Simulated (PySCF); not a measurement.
Gas-phase reaction: 3 SiH2F2 + 3 SiH3F + 3 SiO ⇌ 3 SiF3OH + 2 c-Si3H6

Computed with PySCF (xtb for GFN2) and rigid-rotor harmonic-oscillator thermochemistry at 1 bar. † marks an energy on the PBE0/def2-TZVP geometry and frequencies; other levels use their own. MP2 freezes the core. 6-31G* has spherical d functions here. All species are closed-shell singlets. B3LYP is the form with VWN-RPA correlation. SiF3OH, c-Si3H6: computed as isolated molecules; such fragments, hydroxides, amides, oligomers or adducts are transient or little studied in the gas. MP2 isn't extrapolated to the basis-set limit.

| level | ΔH°(298 K), kJ |
|---|---|
| B3LYP/6-31G* | ? |
| BLYP/def2-TZVP† | -238 |
| GFN2-xTB | 462 |
| HF/def2-TZVP† | -382 |
| MP2/def2-SVP† | -356 |
| MP2/def2-TZVPP† | -398 |
| PBE/def2-SVP | ? |
| PBE0/def2-QZVP† | ? |
| PBE0/def2-SVP† | ? |

**Question.** Complete the blanks.

**Answer.** 
- B3LYP/6-31G*, ΔH°(298 K), kJ: -346
- PBE/def2-SVP, ΔH°(298 K), kJ: -496
- PBE0/def2-QZVP†, ΔH°(298 K), kJ: -550
- PBE0/def2-SVP†, ΔH°(298 K), kJ: -580
